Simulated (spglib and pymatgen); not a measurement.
```yaml
crystal:
  lattice:
    - [-4.53498, 4.53498, 4.53498]
    - [4.53498, -4.53498, 4.53498]
    - [4.53498, 4.53498, -4.53498]
  atoms:
    - { symbol: Hg, position: [0.94864, 0.25000, 0.19864] }
    - { symbol: Hg, position: [0.55136, 0.75000, 0.30136] }
    - { symbol: Hg, position: [0.19864, 0.94864, 0.25000] }
    - { symbol: Hg, position: [0.30136, 0.55136, 0.75000] }
    - { symbol: Hg, position: [0.25000, 0.19864, 0.94864] }
    - { symbol: Hg, position: [0.75000, 0.30136, 0.55136] }
    - { symbol: S, position: [0.00000, 0.52930, 0.50000] }
    - { symbol: S, position: [0.52930, 0.50000, 0.00000] }
    - { symbol: S, position: [0.50000, 0.00000, 0.52930] }
    - { symbol: S, position: [0.97070, 0.97070, 0.97070] }
    - { symbol: Cl, position: [0.00000, 0.01938, 0.50000] }
    - { symbol: Cl, position: [0.01938, 0.50000, 0.00000] }
    - { symbol: Cl, position: [0.50000, 0.00000, 0.01938] }
    - { symbol: Cl, position: [0.48062, 0.48062, 0.48062] }
```

Problem. Write the same structure as an XYZ file.

Solution. 
```xyz
14
Lattice="-4.5350 4.5350 4.5350 4.5350 -4.5350 4.5350 4.5350 4.5350 -4.5350" Properties=species:S:1:pos:R:3 pbc="T T T"
Hg    -2.2675     4.0692     4.5350
Hg     2.2675     0.4658     4.5350
Hg     4.5350    -2.2675     4.0692
Hg     4.5350     2.2675     0.4658
Hg     4.0692     4.5350    -2.2675
Hg     0.4658     4.5350     2.2675
S      0.1329     4.4021     4.6679
S      4.4021     4.6679     0.1329
S      4.6679     0.1329     4.4021
S      4.4021     4.4021     4.4021
Cl     2.3554     2.1796    -2.1796
Cl     2.1796    -2.1796     2.3554
Cl    -2.1796     2.3554     2.1796
Cl     2.1796     2.1796     2.1796
```

The structure is the DFT-relaxed one (GGA, GGA+U or r2SCAN) of Materials Project entry mp-23418. (spglib and pymatgen; tolerance 0.01 Å.)
